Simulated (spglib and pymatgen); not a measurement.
AlV$_{3}$ in Pm-3n

Space group Pm-3n (No. 223); a = b = c = 4.7896 Å, α = β = γ = 90.00°

```tsv
atom	site	symmetry	x	y	z
Al	2a	m-3.	0.0000	0.0000	0.0000
V	6c	-4m.2	0.0000	0.5000	0.2500
```

Decompose the zone-centre vibrations into irreducible representations and say which are IR or Raman active.

Point group m-3m, 8 atoms in the primitive cell, 24 modes. Γ = A2g + Eg + T1g + T2g + 3T1u + 2T2u. Acoustic: T1u. IR active: 2T1u. Raman active: Eg + T2g. Silent: A2g + T1g + 2T2u. (Labels as in phonopy's character tables, standard setting.)

State what symmetry allows for the dielectric, piezoelectric and elastic tensors.


```
Quantity                                                                               Result
------------------------  -------------------------------------------------------------------
Point group                                                                              m-3m
Centre of inversion                                                                       yes
Chiral (Sohncke) group                                                                     no
Spontaneous polarisation                                                            forbidden
Dielectric tensor                                       1 independent; non-zero ε11, ε22, ε33
Piezoelectric tensor                                                                 all zero
Elastic tensor            3 independent; non-zero C11, C12, C13, C22, C23, C33, C44, C55, C66
```

(Cartesian frame: a along x, b in the xy plane; Voigt indices.)

Coordinates from mp-1387 of the Materials Project (computed, not measured). Analysis: spglib and pymatgen, 0.01 Å.
